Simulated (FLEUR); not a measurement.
**Convergence study of the basis cutoff for LiCl (I4mm, 2 atoms in the cell)**

```xyz
2
Lattice="0.0000 2.5777 2.5777 2.5777 0.0000 2.5777 2.5777 2.5777 0.0000" Properties=species:S:1:pos:R:3 pbc="T T T"
Li     0.0000     0.0000     0.0500
Cl     2.5777     2.5777     2.5777
```

Computed with PBEsol, all-electron FLAPW (FLEUR), scalar-relativistic valence.

Base settings: Kmax = 4.3 1/bohr; GmaxXC = 12.9 1/bohr; xcFunctional = PBEs; jspins = 1; l_soc = F; mode = hist; fermiSmearingEnergy = 0.00183747 Htr; mesh (inpgen div1-3) = 3 3 3; inpgen gamma flag = false; Gmax = 12.9 1/bohr.

Moved along: Gmax, GmaxXC.

The second cell is the first with its lattice scaled by 0.98.

The mesh stays at the base's, so the ladder's end is converged at best in this setting alone.

Only quantities that move along the ladder and can be compared are tabulated; the gap is left out on so coarse a mesh.

The starting cell has typed, rounded lattice constants, without a prior relaxation at this level. Its lattice was rescaled by up to half a per cent. One atom was moved a little off its site on purpose. Values depend on the basis (sphere radii, cutoffs, local orbitals), which need not be converged.

| Kmax | free energy less the last step's (meV/atom) | energy of the compressed cell less the first (meV/atom) |
|---|---|---|
| 2.54 1/bohr | 183.01 | 4.85 |
| 2.72 1/bohr | 94.36 | -1.08 |
| 2.88 1/bohr | 39.51 | 0.51 |
| 3.04 1/bohr | 22.84 | -0.26 |
| 3.19 1/bohr | 9.50 | 1.19 |
| 3.33 1/bohr | 5.94 | 0.04 |
| 3.6 1/bohr | 1.91 | 0.68 |
| 3.85 1/bohr | 0.83 | 0.66 |
| 4.08 1/bohr | 0.43 | 0.75 |
| 4.3 1/bohr | 0.30 | 0.74 |
| 4.51 1/bohr | 0.22 | 0.73 |
| 4.71 1/bohr | 0.16 | 0.73 |
| 5 1/bohr | 0.09 | 0.74 |
| 5.27 1/bohr | 0.05 | 0.73 |
| 5.69 1/bohr | 0.00 | 0.73 |

Coarsest Kmax that holds the energy of the compressed cell less the first within 2 meV/atom of the last step, with all finer ones: 2.72 1/bohr; the step before is off by 4.1 meV/atom.

Coarsest Kmax that holds the free energy within 5 meV/atom of the last step, with all finer ones: 3.6 1/bohr; the step before is off by 5.9 meV/atom.

The energy difference between the two cells stays within 1 meV/atom of the last step's from 2.88 1/bohr on, the total only from 3.85 1/bohr on: much of the error is common to both cells and cancels.
